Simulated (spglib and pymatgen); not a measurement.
The cell below is in an arbitrary setting: basis, origin, orientation and order of atoms are not standard.

```
CELL_PARAMETERS angstrom
    -12.24060    -3.33473     2.81827
     -8.00271     1.27620    -0.66984
      2.52561     3.68256    -6.79565
ATOMIC_POSITIONS crystal
  Ce 0.27631 0.02577 0.80273
  Ge 0.37136 0.53402 0.69943
  Ge 0.18126 0.31917 0.10438
  Ge 0.77631 0.72412 0.10438
  Ge 0.27631 0.69244 0.13606
  Rh 0.67713 0.69107 0.73661
  Rh 0.17967 0.52017 0.90497
  Rh 0.27631 0.49271 0.33579
  Rh 0.77631 0.32689 0.50161
  Rh 0.87549 0.89353 0.33579
  Rh 0.37295 0.73025 0.50161
```

### Question
Find the space group, the conventional cell and the occupied Wyckoff positions.

### Answer
Hexagonal, point group -6m2, Pearson symbol hP11; the primitive cell holds 11 atoms. Sites, in one of the equivalent choices of origin:

Space group P-6m2 (No. 187); a = 7.168 Å, b = 7.168 Å, c = 3.838 Å, α = 90.00°, β = 90.00°, γ = 120.00°

```
atom  site  symmetry       x       y       z
----  ----  --------  ------  ------  ------
Ce      1a      -6m2  0.0000  0.0000  0.0000
Ge      1e      -6m2  0.6667  0.3333  0.0000
Ge      3k       mm2  0.1984  0.3967  0.5000
Rh      3j       mm2  0.0661  0.5331  0.0000
Rh      3k       mm2  0.3978  0.1989  0.5000
```

The structure is the DFT-relaxed one (GGA, GGA+U or r2SCAN) of Materials Project entry mp-1103596. By spglib and pymatgen, symprec 0.01 Å.
